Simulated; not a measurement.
System: CH₄O₂Si, charge 0, singlet. CH4O2Si (SMILES O=C(O)[SiH3]).
B3LYP-D3(BJ)/def2-TZVP minimum from the program:
```xyz
8

O      1.0060     1.3077     0.1635
C      0.5398     0.2021     0.0661
O      1.3083    -0.9158     0.0967
Si    -1.3322    -0.2014    -0.1486
H      2.2342    -0.6337     0.2050
H     -1.5148    -0.9208    -1.4270
H     -2.0581     1.0816    -0.1519
H     -1.7640    -1.0562     0.9773
```
Charge 0, spin multiplicity 1.

Total energies in hartree. Open shells are spin-unrestricted; no spin-orbit coupling. Cores are frozen in correlated methods. No relativity. Where a partner has so few electrons that a lower coupled-cluster level is exact, that level stands in.

| species | HF/cc-pV(T+d)Z | CCSD(T)/cc-pV(T+d)Z | HF/cc-pV(Q+d)Z | CCSD(T)/cc-pV(Q+d)Z | CCSD(T)/cc-pV(D+d)Z | CCSDT(Q)/cc-pV(D+d)Z |
|---|---|---|---|---|---|---|
| 1: CH4O2Si (SMILES O=C(O)[SiH3]) | -478.94769 | -479.75435 | -478.96611 | -479.82581 | -479.52524 | -479.52810 |
| 2: O (triplet) | -74.81176 | -74.97396 | -74.81729 | -74.99357 | -74.90995 | -74.91013 |
| 3: C (triplet) | -37.69157 | -37.78076 | -37.69331 | -37.78654 | -37.76038 | -37.76071 |
| 4: Si (triplet) | -288.85649 | -288.93344 | -288.85845 | -288.93781 | -288.91643 | -288.91690 |
| 5: H (doublet) | -0.49981 | -0.49981 | -0.49995 | -0.49995 | -0.49928 | -0.49928 |

### Question
Work out the atomisation energy (electronic, to ground-state atoms) in kcal/mol: take Hartree-Fock from cc-pV(Q+d)Z, extrapolate the CCSD(T) correlation energy as X^-3 (X = 3, 4), and add CCSDT(Q) - CCSD(T) in cc-pV(D+d)Z. 1 hartree = 627.51 kcal/mol.

### Answer

Species 1: correlation (64·(-0.85970) - 27·(-0.80666))/37 = -0.89840; step -0.00286; E1 = -478.96611 + (-0.89840) + (-0.00286) = -479.86737
Species 2: correlation (64·(-0.17628) - 27·(-0.16220))/37 = -0.18655; step -0.00018; E2 = -74.81729 + (-0.18655) + (-0.00018) = -75.00402
Species 3: correlation (64·(-0.09323) - 27·(-0.08919))/37 = -0.09618; step -0.00033; E3 = -37.69331 + (-0.09618) + (-0.00033) = -37.78982
Species 4: correlation (64·(-0.07936) - 27·(-0.07695))/37 = -0.08112; step -0.00047; E4 = -288.85845 + (-0.08112) + (-0.00047) = -288.94004
Species 5: correlation (64·(0.00000) - 27·(0.00000))/37 = 0.00000; step +0.00000; E5 = -0.49995 + (0.00000) + (+0.00000) = -0.49995
-1·E1 +2·E2 +1·E3 +1·E4 +4·E5 = 1.12967 hartree = 708.9 kcal/mol.
